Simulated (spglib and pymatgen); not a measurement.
## Na4TlAu structure problem

```
CELL_PARAMETERS angstrom
      0.00000     5.04941    11.89929
      2.76871     0.00000    11.89929
      2.76871     5.04941     0.00000
ATOMIC_POSITIONS crystal
  Na 0.20549 0.20549 0.79451
  Na 0.79451 0.79451 0.20549
  Na 0.66378 0.33622 0.66378
  Na 0.33622 0.66378 0.33622
  Na 0.47070 0.80464 0.19536
  Na 0.52930 0.19536 0.80464
  Na 0.80464 0.47070 0.52930
  Na 0.19536 0.52930 0.47070
  Tl 0.06630 0.06630 0.93370
  Tl 0.93370 0.93370 0.06630
  Au 0.25000 0.25000 0.25000
  Au 0.75000 0.75000 0.75000
```

Problem. Compute the reciprocal basis b1, b2, b3 (a_i·b_j = 2π δ_ij).

Solution. rows in 1/Å:
```
-1.1347   0.6222   0.2640
 1.1347  -0.6222   0.2640
 1.1347   0.6222  -0.2640
```

Zone volume 0.7455 Å⁻³.

Problem. Reduce the Γ-centred 9×9×9 Monkhorst–Pack mesh by symmetry and time reversal: how many points are left?

Solution. 125 of 729.

Coordinates from mp-31470 of the Materials Project (computed, not measured). (spglib and pymatgen; tolerance 0.01 Å.)
